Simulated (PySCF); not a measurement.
C3H7BO2, SMILES C1COB1OC. Atoms are numbered in the order given.

```xyz
13

C      2.3752     0.0125    -0.1380
O      1.2404     0.0925     0.6974
B     -0.0130     0.0241     0.2169
C     -0.7617    -0.1422    -1.1831
C     -1.9704    -0.0481    -0.2244
O     -1.1558     0.0965     0.9765
H      3.0012    -0.8402     0.1712
H      2.1007    -0.1170    -1.1986
H      2.9730     0.9329    -0.0380
H     -0.6562    -1.1025    -1.7087
H     -0.6766     0.6794    -1.9094
H     -2.6166     0.8340    -0.3601
H     -2.5961    -0.9528    -0.1588
```

Coordinates come from a B3LYP-D3(BJ)/def2-SVP optimisation. This is a generated structure with no PubChem entry under its InChIKey; it may be hypothetical. One conformer was computed; it need not be the lowest.

Calculation: M06-2X/def2-TZVP (PySCF).

Atomic charges (e):

```
atom  Mulliken    IAO  Löwdin  meta-Löwdin
----  --------  -----  ------  -----------
C1       -0.23  -0.18   -0.30        -0.10
O2       -0.26  -0.40    0.35        -0.38
B3        0.39   0.55   -0.86         0.47
C4       -0.52  -0.49   -0.20        -0.39
C5       -0.03  -0.02   -0.21         0.03
O6       -0.31  -0.47    0.33        -0.43
H7        0.14   0.15    0.11         0.12
H8        0.12   0.13    0.12         0.10
H9        0.14   0.15    0.11         0.12
H10       0.15   0.15    0.15         0.12
H11       0.15   0.15    0.15         0.12
H12       0.12   0.14    0.12         0.11
H13       0.12   0.14    0.12         0.11
```

Computed Mayer and Wiberg (Löwdin basis) orders of the bonds:
```tsv
bond	Mayer	Wiberg
C1–O2	0.89	1.40
O2–B3	1.30	1.88
B3–C4	0.97	1.15
C4–C5	0.95	1.17
B3–O6	1.27	1.79
C5–O6	0.89	1.27
C1–H7	0.97	0.94
C1–H8	0.97	0.92
C1–H9	0.97	0.94
C4–H10	0.95	0.84
C4–H11	0.95	0.84
C5–H12	0.97	0.89
C5–H13	0.97	0.89
```
